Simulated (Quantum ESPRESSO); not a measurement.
Rb$_{3}$SbCl$_{6}$, space group Fm-3m (No. 225):

```yaml
crystal:
  lattice:
    - [0.00000, 5.70080, 5.70080]
    - [5.70080, 0.00000, 5.70080]
    - [5.70080, 5.70080, 0.00000]
  atoms:
    - { symbol: Rb, position: [0.75000, 0.75000, 0.75000] }
    - { symbol: Rb, position: [0.25000, 0.25000, 0.25000] }
    - { symbol: Rb, position: [0.50000, 0.50000, 0.50000] }
    - { symbol: Sb, position: [0.00000, 0.00000, 0.00000] }
    - { symbol: Cl, position: [0.76856, 0.23144, 0.23144] }
    - { symbol: Cl, position: [0.23144, 0.76856, 0.76856] }
    - { symbol: Cl, position: [0.23144, 0.76856, 0.23144] }
    - { symbol: Cl, position: [0.76856, 0.23144, 0.76856] }
    - { symbol: Cl, position: [0.23144, 0.23144, 0.76856] }
    - { symbol: Cl, position: [0.76856, 0.76856, 0.23144] }
```
The cell comes from the Materials Project (a computed structure). It is Rb3SbCl6 in Fm-3m; whether this form has been observed was not checked. Stability against distortions was not tested.

```csv
site,Wyckoff letter,site symmetry
Rb1,c,-43m
Rb2,b,m-3m
Sb,a,m-3m
Cl,e,4mm
```

Cores are frozen. Against all-electron runs on small test molecules, this scheme's |Vzz| missed by −3 to −9 % on Cl.

Problem. Where does symmetry force the field gradient to vanish or to be axial, and what does the PAW reconstruction of the field gradient on a scalar-relativistic PBE ground state (a modified build of Quantum ESPRESSO, JTH datasets) give?

Solution. 
| site | by symmetry | Vzz (a.u.) | η_Q |
|---|---|---|---|
| Rb1 | vanishes (cubic site) | 0 | – |
| Rb2 | vanishes (cubic site) | 0 | – |
| Sb | vanishes (cubic site) | 0 | – |
| Cl | axial, η = 0 (an axis of order 3 or more) | 0.910 | 0.00 |
